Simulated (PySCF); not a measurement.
Gas-phase reaction: CF4 + C4H10 (isobutane) + CH2F2 ⇌ 6 CH2F

Method: PySCF energies (xtb for GFN2) plus ideal-gas RRHO corrections (1 bar). † marks an energy on the PBE0/def2-TZVP geometry and frequencies; other levels use their own. MP2 and CCSD(T) freeze the core. Open shells (unrestricted): CH2F (multiplicity 2); the rest are closed-shell singlets. GFN2 has no spin-polarisation term. CH2F: computed as isolated molecules; such fragments, hydroxides, amides, oligomers or adducts are transient or little studied in the gas. MP2 isn't extrapolated to the basis-set limit; its ΔH°(298 K) is 1414.7 kJ in def2-SVP and 1385.7 kJ in def2-TZVPP. CCSD(T) isn't extrapolated to the basis-set limit. The harmonic model lacks anharmonicity and excited electronic states, which grow with temperature; levels with a mode under 35 cm⁻¹ are left out. Internal rotation in C4H10 (isobutane) is treated as a harmonic vibration of one conformer, which makes the entropy rough.

```
level               ΔE electronic, kJ  ΔH°(298 K), kJ  ΔS°(298 K), J/K  ΔG°(1000 K), kJ
------------------  -----------------  --------------  ---------------  ---------------
CCSD(T)/def2-SVP†                1425            1359              616              735
GFN2-xTB                         1593            1521              626              883
M06-2X/def2-TZVP†                1399            1333              616              709
MP2/def2-TZVPP†                  1451            1386              616              761
PBE/def2-SVP                     1410            1347              617              723
PBE/def2-TZVP†                   1336            1270              616              646
PBE0/def2-TZVP                   1349            1284              616              659
r2SCAN/def2-TZVP†                1306            1240              616              616
LDA/def2-TZVP†                   1581            1516              616              891
ωB97X-V/def2-TZVP†               1395            1329              616              705
```
ΔH° is lowest at r2SCAN/def2-TZVP† and highest at GFN2-xTB. No reference value is set beside these.
